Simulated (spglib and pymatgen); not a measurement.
Space group I-4 (No. 82); a = b = 11.1494 Å, c = 13.5721 Å, α = β = γ = 90.00°

```tsv
atom	site	symmetry	x	y	z
Re	8g	1	0.1198	0.0282	0.4265
Te	8g	1	0.2923	0.1942	0.3683
S	8g	1	0.1643	0.0382	0.5942
Cl	8g	1	0.1884	0.3729	0.3229
Cl	8g	1	0.1449	0.0515	0.2464
Cl	8g	1	0.4424	0.1776	0.0908
Cl	8g	1	0.1114	0.2268	0.0106
```

Primitive lattice vectors (Å):
```
-5.5747   5.5747   6.7860
 5.5747  -5.5747   6.7860
 5.5747   5.5747  -6.7860
```

Q: Give the reciprocal lattice vectors (with 2π) and the volume of the Brillouin zone.

A: rows in 1/Å:
```
0.0000  0.5635  0.4629
0.5635  0.0000  0.4629
0.5635  0.5635  0.0000
```

Zone volume 0.2941 Å⁻³.

Q: Reduce the Γ-centred 6×6×6 Monkhorst–Pack mesh by symmetry and time reversal: how many points are left?

A: 36 of 216.

The structure is the DFT-relaxed one (GGA, GGA+U or r2SCAN) of Materials Project entry mp-866713. Worked out with spglib and pymatgen to 0.01 Å.
